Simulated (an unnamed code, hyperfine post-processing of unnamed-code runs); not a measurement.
# Hyperfine shifts in Na3Mn2SbO6 from spin-polarised DFT, part 2 of 2

How far does Mn shift the 23Na, 17O and 121Sb resonances of Na3Mn2SbO6 at 320 K?

DFT, PBEsol+U, plane-wave PAW, default files, collinear spin, scalar-relativistic.

So far, absolute magnetization (μB): step 2 (all moments parallel) 10.0.

## 3. Reversing single moments (continued)

The parallel state has -21940.2216 eV at zero smearing. Each flip reverses one ion with all its periodic images. It gives an energy and, by half the change of the contact field, the share of that set of ions in each shift at 320 K (ppm; atoms of one site can get unlike shares):

```tsv
atom reversed	energy (eV)	change (meV)	Na(1)	Na(2)	O(1)	O(2)	Sb
Mn2	-21940.2688	-47.2	1270 / 1470	1520	14900	14900 / 15000	71100
```

In mean-field theory Θ = ΔE (S + 1) / (6 S k_B): Θ = -128 K. Couplings between an ion and its own images are missing, but in this cell they lie beyond the nearest magnetic neighbours. Θ = 0 is used for the shifts.

## 4. Cost against result

Spin transfer to the ligands hangs on how far the functional delocalises the open shell, so other levels show how much the fields depend on it.

Contact fields (T) with all moments parallel; times on 4 threads of Arm Neoverse V2, shared host. PBE0 ran on a 4×4×3 mesh, against 5×5×5 for the first row. Each level takes the cutoff that its files ask for.

```tsv
level	moment (μB)	time	Na(1)	Na(2)	O(1)	O(2)	Sb
PBEsol +U Mn 3.9 eV	10.00	19 s	0.560	0.620	6.08	6.10	29.0
r2SCAN	10.00	33 s	0.577	0.651	8.10	8.10	36.9
r2SCAN +U Mn 2 eV	10.00	32 s	0.488	0.553	7.31	7.30	29.5
PBE0	10.00	90 s	0.351	0.409	6.56	6.57	27.2
```

## 5. Scaling to the paramagnet

The shift is δ = B · g μB (S + 1) / (3 k_B (T − Θ)) with g = 2; at 320 K and Θ = 0 K one tesla gives 4898 ppm. The anisotropy is a sum over point dipoles on the Mn ions, scaled alike; on atoms bound to Mn, spin in their own p shell adds an anisotropy that this leaves out.

```tsv
site	nucleus	δ_iso (ppm)	with the calculated Θ	reduced anisotropy (ppm)	asymmetry
Na(1)	23Na	2740	1960	2550	0.22
Na(2)	23Na	3040	2170	2690	0.57
O(1)	17O	29800	21300	-4060	0.33
O(2)	17O	29900	21300	-3920	0.29
Sb	121Sb	142000	102000	-3670	0.01
```

The reduced anisotropy is δ_zz − δ_iso, with zz the principal value farthest from δ_iso. The Weiss constant adds its own doubt: exchange couplings from semilocal functionals with a U can miss even their sign, and a Θ lower by 100 K would lower every shift by 24 %.

23Na MAS at 7.05 T (79.4 MHz), 20 kHz, 320 K; contact and dipolar shift alone, no orbital or quadrupolar part; the isotropic lines and the strongest sidebands, 30 of 41 lines. NMR lines, with heights relative to the strongest:

```tsv
position (ppm)	label	intensity
1230.7	Na(1) -6	24
1273.1	Na(2) -7	15
1482.4	Na(1) -5	60
1524.8	Na(2) -6	23
1734.2	Na(1) -4	100
1776.6	Na(2) -5	22
1985.9	Na(1) -3	82
2028.3	Na(2) -4	22
2237.7	Na(1) -2	63
2280.1	Na(2) -3	29
2489.4	Na(1) -1	31
2531.8	Na(2) -2	31
2741.2	Na(1) centre	38
2783.6	Na(2) -1	28
2992.9	Na(1) +1	37
3035.3	Na(2) centre	21
3244.7	Na(1) +2	32
3287.0	Na(2) +1	16
3496.4	Na(1) +3	33
3538.8	Na(2) +2	15
3748.2	Na(1) +4	29
3790.5	Na(2) +3	17
3999.9	Na(1) +5	22
4042.3	Na(2) +4	15
4251.6	Na(1) +6	29
4503.4	Na(1) +7	32
4755.1	Na(1) +8	26
4797.5	Na(2) +7	15
5006.9	Na(1) +9	16
5049.3	Na(2) +8	15
```

121Sb MAS at 7.05 T (72.3 MHz), 20 kHz, 320 K; contact and dipolar shift alone, no orbital or quadrupolar part; lines under 1.5 % of the strongest are left out. NMR lines, with heights relative to the strongest:

```tsv
position (ppm)	label	intensity
138234.2	Sb -14	3.4
138510.8	Sb -13	7.4
138787.4	Sb -12	14
139064.0	Sb -11	21
139340.7	Sb -10	26
139617.3	Sb -9	24
139893.9	Sb -8	21
140170.5	Sb -7	15
140447.1	Sb -6	31
140723.8	Sb -5	19
141000.4	Sb -4	28
141277.0	Sb -3	27
141553.6	Sb -2	22
141830.3	Sb -1	31
142106.9	Sb centre	43
142383.5	Sb +1	29
142660.1	Sb +2	19
142936.7	Sb +3	46
143213.4	Sb +4	69
143490.0	Sb +5	100
143766.6	Sb +6	88
144043.2	Sb +7	35
144319.9	Sb +8	9.5
144596.5	Sb +9	3.0
```

## 6. A run that failed

One trial run was spoilt on purpose (a cutoff in the wrong unit).

input.yaml

```yaml
crystal:
  lattice:
    - [2.744935, -4.74205, 0.0]
    - [2.744935, 4.74205, 0.0]
    - [-1.857911156, 0.0, 5.400235638]
  atoms:
    - { symbol: Sb, position: [0.0, 0.0, 0.0] }
    - { symbol: Mn, position: [0.6665218396, 0.3334781604, 0.0], spin: 5.0 }
    - { symbol: Mn, position: [0.3334781604, 0.6665218396, 0.0], spin: 5.0 }
    - { symbol: Na, position: [0.8296004317, 0.1703995683, 0.5] }
    - { symbol: Na, position: [0.1703995683, 0.8296004317, 0.5] }
    - { symbol: Na, position: [0.5, 0.5, 0.5] }
    - { symbol: O, position: [0.2362214016, 0.2362214016, 0.7927110533] }
    - { symbol: O, position: [0.7637785984, 0.7637785984, 0.2072889467] }
    - { symbol: O, position: [0.6229888271, 0.9302085867, 0.7898534282] }
    - { symbol: O, position: [0.0697914133, 0.3770111729, 0.2101465718] }
    - { symbol: O, position: [0.3770111729, 0.0697914133, 0.2101465718] }
    - { symbol: O, position: [0.9302085867, 0.6229888271, 0.7898534282] }
magnetization:
  spin_polarized: true
kpoints:
  mp_grid: { grid: [5, 5, 5] }
scf:
  lower_state_search: "off"
  occupations: { method: fermi_dirac, width: 0.02 }
  max_iter: 80
hamiltonian:
  xc: pbesol
  hubbard: [{ species: Mn, l: d, u_eff: 3.9 }]
output:
  efg:
    contact_densities: true
    quadrupole_moments_barn: { Sb: -0.543, Mn: 0.33, Na: 0.104, O: -0.02558 }
  forces: true
basis:
  ecutwfc: "520 ev"
```

Launch:

```bash
$ dft run input.yaml --threads 4 --pin off --max-ram 8192MiB --backend cpu --events-out ev --progress --plain --runs-dir out
```

Output:

```text
Error: YAML parse error: error: line 36 column 12: unknown unit factor `ev` — a unit is read by its exact case: `eV` is a unit here, `ev` is not
  --> <input>:36:12
   |
34 |   forces: true
35 | basis:
36 |   ecutwfc: "520 ev"
   |            ^ unknown unit factor `ev` — a unit is read by its exact case: `eV` is a unit here, `ev` is not
37 | checkpoint: { write: ck, compress: false, write_wavefunctions: false, write_…
   |
```

It took 0.03 s on 4 threads of Arm Neoverse V2, shared host; peak memory 0.022 GiB.

The program refused it. It gives no fields.

## 7. Summary of results

```yaml
spin_of_mn: 2.50
weiss_constant_mean_field_rough_not_used: -128 K
23na_contact_shift_at_320_k_theta_0_k: 2740, 3040 ppm
17o_contact_shift_at_320_k_theta_0_k: 29800, 29900 ppm
121sb_contact_shift_at_320_k_theta_0_k: 142000 ppm
```

**Reading.** At 320 K the Mn moments shift 23Na on Na(1) by 2740 ppm, 23Na on Na(2) by 3040 ppm, 17O on O(1) by 29800 ppm, 17O on O(2) by 29900 ppm and 121Sb on Sb by 142000 ppm, scaled with a pure Curie law. No measured Weiss constant is at hand, and the one from single flips is too rough to scale with, so the shifts are given for a pure Curie law; each 30 K of Θ would move them by about 9 %. The calculated Θ of -128 K would multiply them by 0.71. Over the levels shown that keep the moment, the field at Na(1) runs from 0.351 T (PBE0) to 0.577 T (r2SCAN). 1 further run of this session (trial settings, or flips that did not finish) is not shown. All this holds only well above the ordering temperature and the strongest exchange, neither of which is computed. The orbital (chemical) shift and the pseudocontact shift from g anisotropy are not included. For anions bound to the magnetic ion the point-dipole anisotropy lacks the spin in their own p orbitals, and their lines are broad and relax fast. The dipole sum is for a spherical crystallite; bulk susceptibility, which broadens real lines, and quadrupolar couplings are left out.

[Logs are printed without paths, hosts, clocks, repeated set-up lines and the standing remarks that a program may print on its own settings, such as how far it seeks lower states.]

[Hosts, paths, dates, database ids (printed as entryN), source tags and the programs' standing remarks are cut or masked in the printed files.]
